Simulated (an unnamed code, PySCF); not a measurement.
Gas-phase reaction (SMILES): CCC(=O)O → [CH2]C + O=[C]O; the C-C bond at the site shown breaks (other sites are not compared here).

Geometries: B3LYP-D3(BJ)/def2-TZVP minima from the unnamed code, one conformer each, not searched for the lowest. Correlated levels leave the core frozen unless marked. Open shells are spin-unrestricted. No spin-orbit coupling. Non-relativistic. CBS marks a two-point X^-3 extrapolation of the correlation energy; Hartree-Fock from the larger set. [CCSD(T)-MP2]/basis is that difference in the basis named. Thermal terms are rigid-rotor harmonic-oscillator values from B3LYP-D3(BJ) frequencies (PySCF) at 298.15 K and 1 atm. 1 Eh = 627.5095 kcal/mol. Electronic entropy comes from spin alone.

| species | E, RI-MP2/CBS(aug-cc-pVTZ,aug-cc-pVQZ)+[CCSD(T)-MP2]/aug-cc-pVTZ (unnamed code) (Eh) | E, r2SCAN-D4/def2-TZVPD (unnamed code + dftd4) (Eh) | H - E (Eh) | G - E (Eh) |
|---|---|---|---|---|
| CCC(=O)O | -268.13408 | -268.37093 | 0.09690 | 0.06095 |
| [CH2]C | -79.04414 | -79.13460 | 0.06403 | 0.03493 |
| O=[C]O | -188.93005 | -189.08966 | 0.02459 | -0.00398 |

Task: Work out ΔE and ΔH, ΔG, ΔS and the equilibrium constant at 298.15 K at the first level, then ΔH at the second.

Result: 
1. ΔE = [(-79.04414) + (-188.93005)] - [(-268.13408)] = 0.15989 Eh = 100.3 kcal/mol at RI-MP2/CBS(aug-cc-pVTZ,aug-cc-pVQZ)+[CCSD(T)-MP2]/aug-cc-pVTZ.
2. The terms H - E add up to -0.00828 Eh, so ΔH = (0.15989 + (-0.00828))×627.5095 = 95.1 kcal/mol.
3. The terms G - E add up to -0.03000 Eh, so ΔG = 81.5 kcal/mol, and ΔS = (-0.00828 - (-0.03000))×627509.5/298.15 = 45.7 cal/(mol K).
4. log10 K = -ΔG/(RT ln 10) = -59.7, with RT ln 10 = 1.3642 kcal/mol.
5. With ΔH and ΔS taken as constant, ΔG changes sign near ΔH/ΔS = 2080 K, a rough figure that leaves out heat capacities.
6. At r2SCAN-D4/def2-TZVPD the same steps give ΔE = 92.0 and ΔH = 86.8 kcal/mol, a shift of -8.3 from the first level.
7. These values are not checked against measurement here, since the tables used lack a sound gas-phase enthalpy of formation for at least one species.
